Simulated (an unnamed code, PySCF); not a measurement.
GeHF₂Br, SMILES [F][GeH]([F])[Br]. Atoms are numbered in the order given.

```xyz
5

Ge    -0.7859    -0.2827     0.0000
F     -1.4596     0.5269     1.3701
F     -1.4596     0.5269    -1.3701
Br     1.4752     0.0428     0.0000
H     -1.2126    -1.7484     0.0000
```
Charge 0, spin multiplicity 1.

Geometry optimised at B3LYP-D3(BJ)/def2-SVP. The structure was generated by enumeration, and PubChem lists no compound with its InChIKey, so it may never have been made.

Two levels are set side by side: PBE-D3(BJ)/def2-SVP (unnamed code) and B3LYP-D3(BJ)/def2-SVP (unnamed code). Each level has its own optimised geometry; the coordinates shown are those of the second. Frequencies come from the Hessian of PySCF at each geometry. Differences are taken from unrounded values.

```
quantity                            B3LYP-D3(BJ)
----------------------------------  ------------
mean bond length (Å)                       1.817
bond Ge1–F2 (Å)                            1.728
bond Ge1–F3 (Å)                            1.728
bond Ge1–Br4 (Å)                           2.284
bond Ge1–H5 (Å)                            1.527
highest harmonic wavenumber (cm⁻¹)          2209
mean harmonic wavenumber (cm⁻¹)              669
zero-point energy (kcal/mol)                8.61
```

### Question
What does PBE-D3(BJ) give, and how far is it from B3LYP-D3(BJ)? (An estimate is asked for; the answer gives what the named calculation found.)

### Answer

```json
[
 {"quantity": "mean bond length (Å)", "PBE-D3(BJ)": "1.827", "PBE-D3(BJ) minus B3LYP-D3(BJ)": "0.011"},
 {"quantity": "bond Ge1–F2 (Å)", "PBE-D3(BJ)": "1.741", "PBE-D3(BJ) minus B3LYP-D3(BJ)": "0.013"},
 {"quantity": "bond Ge1–F3 (Å)", "PBE-D3(BJ)": "1.741", "PBE-D3(BJ) minus B3LYP-D3(BJ)": "0.013"},
 {"quantity": "bond Ge1–Br4 (Å)", "PBE-D3(BJ)": "2.289", "PBE-D3(BJ) minus B3LYP-D3(BJ)": "0.004"},
 {"quantity": "bond Ge1–H5 (Å)", "PBE-D3(BJ)": "1.539", "PBE-D3(BJ) minus B3LYP-D3(BJ)": "0.012"},
 {"quantity": "highest harmonic wavenumber (cm⁻¹)", "PBE-D3(BJ)": "2141", "PBE-D3(BJ) minus B3LYP-D3(BJ)": "-68"},
 {"quantity": "mean harmonic wavenumber (cm⁻¹)", "PBE-D3(BJ)": "646", "PBE-D3(BJ) minus B3LYP-D3(BJ)": "-23"},
 {"quantity": "zero-point energy (kcal/mol)", "PBE-D3(BJ)": "8.31", "PBE-D3(BJ) minus B3LYP-D3(BJ)": "-0.30"}
]
```

GGA bonds tend to be longer and softer than those of functionals with exact exchange. Differences between two approximate levels are no errors against the true value.
